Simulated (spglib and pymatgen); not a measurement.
## KV3O8 in P2₁/m

```cif
data_K2O16V6
_chemical_formula_sum 'K2 V6 O16'
_space_group_name_H-M_alt 'P21/m'
_space_group_IT_number 11
_space_group_name_Hall '-P 2yb'
_cell_length_a 4.99850
_cell_length_b 8.39337
_cell_length_c 7.67202
_cell_angle_alpha 90.000
_cell_angle_beta 98.135
_cell_angle_gamma 90.000
loop_
_space_group_symop_operation_xyz
  'x, y, z'
  '-x, -y, -z'
  '-x, y+1/2, -z'
  'x, -y+1/2, z'
loop_
_atom_site_label
_atom_site_type_symbol
_atom_site_symmetry_multiplicity
_atom_site_Wyckoff_symbol
_atom_site_fract_x
_atom_site_fract_y
_atom_site_fract_z
_atom_site_occupancy
K1 K 2 e 0.04020 0.25000 0.93730 1
V1 V 4 f 0.55340 0.05360 0.31140 1
V2 V 2 e 0.07170 0.25000 0.42370 1
O1 O 4 f 0.31660 0.08740 0.49420 1
O2 O 2 e 0.11810 0.75000 0.42330 1
O3 O 4 f 0.87860 0.09980 0.26440 1
O4 O 4 f 0.41850 0.56740 0.16140 1
O5 O 2 e 0.40570 0.25000 0.23790 1
```

Q: Do the factor-group analysis of the Γ-point phonons.

A: Point group 2/m, 24 atoms in the primitive cell, 72 modes. Γ = 20Ag + 16Bg + 16Au + 20Bu. Acoustic: Au + 2Bu. IR active: 15Au + 18Bu. Raman active: 20Ag + 16Bg. Silent: none. (Labels as in phonopy's character tables, standard setting.)

Structure: Materials Project mp-19172, relaxed with DFT. (spglib and pymatgen; tolerance 0.01 Å.)
